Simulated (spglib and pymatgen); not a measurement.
Data:

```
CELL_PARAMETERS angstrom
      2.31552    -4.14867     0.00000
      2.31552     4.14867     0.00000
     -0.92879     0.00000    12.03334
ATOMIC_POSITIONS crystal
  Hf 0.73980 0.73980 0.11596
  Hf 0.26020 0.26020 0.88404
  Hf 0.78994 0.78994 0.38290
  Hf 0.21006 0.21006 0.61710
  Co 0.23646 0.73606 0.75047
  Co 0.76354 0.26394 0.24953
  Co 0.26394 0.76354 0.24953
  Co 0.73606 0.23646 0.75047
  Co 0.93908 0.60678 0.92274
  Co 0.06092 0.39322 0.07726
  Co 0.39322 0.06092 0.07726
  Co 0.60678 0.93908 0.92274
  Co 0.86583 0.53075 0.57662
  Co 0.13417 0.46925 0.42338
  Co 0.46925 0.13417 0.42338
  Co 0.53075 0.86583 0.57662
  Co 0.73597 0.73597 0.74880
  Co 0.26403 0.26403 0.25120
```

Question: What is the symmetry of this crystal? Give space group, standard cell and sites.

Answer: Monoclinic, point group 2/m, Pearson symbol mS36; the primitive cell holds 18 atoms. Sites, in one of the equivalent choices of origin:

Space group C2/m (No. 12); a = 4.6310 Å, b = 8.2973 Å, c = 12.0691 Å, α = 90.00°, β = 94.41°, γ = 90.00°

```csv
atom,site,symmetry,x,y,z
Hf,4i,m,0.2398,0.5000,0.1160
Hf,4i,m,0.2101,0.0000,0.6171
Co,8j,1,0.0137,0.2502,0.2495
Co,8j,1,0.2271,0.1662,0.0773
Co,8j,1,0.3017,0.1675,0.4234
Co,4i,m,0.2640,0.0000,0.2512
```

The structure is the DFT-relaxed one (GGA, GGA+U or r2SCAN) of Materials Project entry mp-1205422. Analysis: spglib and pymatgen, 0.01 Å.
